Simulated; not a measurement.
# Direct or indirect: KScS2 (R-3m)

```
Sc K S
1.0
     1.90530    1.10003    7.23967
    -1.90530    1.10003    7.23967
     0.00000   -2.20005    7.23967
Sc K S
1 1 2
Direct
  0.50000 0.50000 0.50000
  0.00000 0.00000 0.00000
  0.76887 0.76887 0.76887
  0.23113 0.23113 0.23113
```

Method: PBE, independent particles, without spin-orbit coupling, line width 0.1 eV (Gaussian). The band structure gives a fundamental gap of 1.74 eV. The spectrum of vertical transitions near the edge:

| E (eV) | Im ε, E ∥ xy | Im ε, E ∥ z |
| --- | --- | --- |
| 1.26 | 0.00 | 0.00 |
| 1.38 | 0.00 | 0.00 |
| 1.50 | 0.00 | 0.00 |
| 1.62 | 0.00 | 0.00 |
| 1.74 | 0.00 | 0.00 |
| 1.86 | 0.00 | 0.00 |
| 1.98 | 0.00 | 0.00 |
| 2.10 | 0.00 | 0.00 |
| 2.22 | 0.00 | 0.00 |
| 2.34 | 0.05 | 0.00 |
| 2.46 | 0.88 | 0.02 |
| 2.58 | 3.46 | 0.27 |
| 2.70 | 6.65 | 1.51 |
| 2.82 | 11.03 | 3.18 |
| 2.94 | 12.74 | 3.88 |
| 3.06 | 11.93 | 3.88 |
| 3.18 | 9.92 | 4.27 |
| 3.30 | 6.75 | 4.23 |
| 3.42 | 4.86 | 3.87 |
| 3.54 | 3.85 | 3.57 |
| 3.66 | 3.33 | 3.47 |

Problem. Is the gap direct or indirect, and about where do vertical transitions set in?

Solution. Indirect, by the band path, whose least direct gap is 2.47 eV. The curves fit this: they stay near zero above 1.74 eV and rise only from about 2.5 eV, though a forbidden direct transition would look alike. Lines are broadened by 0.1 eV, which spreads the edge, and phonons, which would give weak absorption from the fundamental gap up, are left out.

Run times and hardware (PBE, KScS2, 4 atoms, k-mesh 7×7×7, cutoff 420 eV), all on 4 threads of Intel Xeon at 2.50GHz (Skylake/Cascade Lake), shared host:

| run | dense mesh | wall time |
| --- | --- | --- |
| SCF and bands | – | 4.4 s |
| SCF and optical response | 8×8×8 | 74 s |

[Logs are printed without paths, hosts, clocks, repeated set-up lines and the standing remarks that a program may print on its own settings, such as how far it seeks lower states.]
